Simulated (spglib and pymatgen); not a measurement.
**Ga2Fe2Bi2O9: a form to analyse**

```cif
data_Bi4Fe4Ga4O18
_chemical_formula_sum 'Ga4 Fe4 Bi4 O18'
_space_group_name_H-M_alt 'Pbam'
_space_group_IT_number 55
_space_group_name_Hall '-P 2 2ab'
_cell_length_a 7.95134
_cell_length_b 8.32874
_cell_length_c 5.97525
_cell_angle_alpha 90.000
_cell_angle_beta 90.000
_cell_angle_gamma 90.000
loop_
_atom_site_label
_atom_site_type_symbol
_atom_site_symmetry_multiplicity
_atom_site_Wyckoff_symbol
_atom_site_fract_x
_atom_site_fract_y
_atom_site_fract_z
_atom_site_occupancy
Ga1 Ga 4 h 0.35049 0.16651 0.50000 1
Fe1 Fe 4 e 0.00000 0.00000 0.25532 1
Bi1 Bi 4 g 0.16866 0.33262 0.00000 1
O1 O 8 i 0.37139 0.29571 0.24244 1
O2 O 4 g 0.14595 0.06793 0.00000 1
O3 O 2 d 0.00000 0.50000 0.50000 1
O4 O 4 h 0.12863 0.09144 0.50000 1
```

Problem. Which lines does a powder of this crystal give with Fe Kα radiation (λ = 1.93735 Å)?

Solution. Simulated powder pattern, Fe Kα, λ = 1.93735 Å (kinematic, ideal powder, no thermal factors, no anomalous dispersion; the 30 strongest lines at most, above 1 %, up to 2θ = 90°):

```tsv
2θ (°)	d (Å)	I/Imax (%)	hkl
18.66	5.975	39	(001)
26.90	4.164	8.0	(020)
30.45	3.689	15	(120)
31.33	3.588	8.8	(210)
32.94	3.416	8.2	(021)
34.03	3.310	13	(201)
35.95	3.139	100	(121)
36.71	3.076	96	(211)
37.84	2.988	26	(002)
39.37	2.876	16	(220)
42.86	2.651	23	(112)
43.38	2.621	22	(130)
45.11	2.526	15	(310)
47.04	2.428	12	(022)
47.85	2.388	18	(202)
49.91	2.296	18	(212)
60.70	1.917	12	(330)
60.99	1.909	25	(141)
63.55	1.840	19	(411)
64.10	1.825	9.1	(331)
67.11	1.753	18	(123)
67.59	1.741	19	(213)
69.09	1.708	8.4	(042)
71.65	1.655	7.0	(402)
73.79	1.613	41	(332)
80.85	1.494	10.0	(004)
81.24	1.488	11	(251)
84.42	1.442	11	(521)
86.31	1.416	10	(143)
88.57	1.387	8.7	(413)
```

The structure is the DFT-relaxed one (GGA, GGA+U or r2SCAN) of Materials Project entry mp-649039. Worked out with spglib and pymatgen to 0.01 Å.
